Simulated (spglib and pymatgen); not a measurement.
This cell was written in a non-standard basis with a shifted origin.

```cif
data_Be2Ga2La6S14
_chemical_formula_sum 'Be2 Ga2 La6 S14'
_space_group_name_H-M_alt 'P 1'
_space_group_IT_number 1
_cell_length_a 11.85160
_cell_length_b 10.20293
_cell_length_c 6.02996
_cell_angle_alpha 90.000
_cell_angle_beta 59.417
_cell_angle_gamma 115.496
loop_
_space_group_symop_operation_xyz
  'x, y, z'
loop_
_atom_site_label
_atom_site_type_symbol
_atom_site_fract_x
_atom_site_fract_y
_atom_site_fract_z
_atom_site_occupancy
Be1 Be 0.64756 0.77157 0.73270 1
Be2 Be 0.98089 0.43824 0.89937 1
Ga1 Ga 0.31422 0.10490 0.21636 1
Ga2 Ga 0.31422 0.10490 0.71636 1
La1 La 0.92317 0.96682 0.87111 1
La2 La 0.70527 0.24299 0.58901 1
La3 La 0.17613 0.35787 0.11815 1
La4 La 0.56718 0.49595 0.22710 1
La5 La 0.45231 0.85194 0.34197 1
La6 La 0.06126 0.71385 0.23302 1
S1 S 0.98089 0.43824 0.54863 1
S2 S 0.16963 0.88219 0.59466 1
S3 S 0.39234 0.96031 0.87195 1
S4 S 0.20084 0.58528 0.81004 1
S5 S 0.53693 0.18302 0.22736 1
S6 S 0.23610 0.24950 0.52819 1
S7 S 0.09151 0.02679 0.17278 1
S8 S 0.79460 0.69867 0.71628 1
S9 S 0.45881 0.32761 0.80548 1
S10 S 0.72046 0.99152 0.79042 1
S11 S 0.90798 0.21829 0.10290 1
S12 S 0.64756 0.77157 0.38196 1
S13 S 0.83384 0.51114 0.17704 1
S14 S 0.42760 0.62452 0.08328 1
```

**Question.** Reduce this cell to its standard setting and name the space group.

**Answer.** Hexagonal, point group 6, Pearson symbol hP24; the primitive cell holds 24 atoms. Sites, in one of the equivalent choices of origin:

Space group P6₃ (No. 173); a = b = 10.203 Å, c = 6.030 Å, α = β = 90.00°, γ = 120.00°

| atom | site | symmetry | x | y | z |
|---|---|---|---|---|---|
| La | 6c | 1 | 0.2530 | 0.3911 | 0.2542 |
| Be | 2b | 3.. | 0.6667 | 0.3333 | 0.3402 |
| Ga | 2a | 3.. | 0.0000 | 0.0000 | 0.4905 |
| S | 6c | 1 | 0.2227 | 0.0781 | 0.2242 |
| S | 6c | 1 | 0.5938 | 0.1134 | 0.4708 |
| S | 2b | 3.. | 0.3333 | 0.6667 | 0.4895 |

The structure is the DFT-relaxed one (GGA, GGA+U or r2SCAN) of Materials Project entry mp-1191615. Worked out with spglib and pymatgen to 0.01 Å.
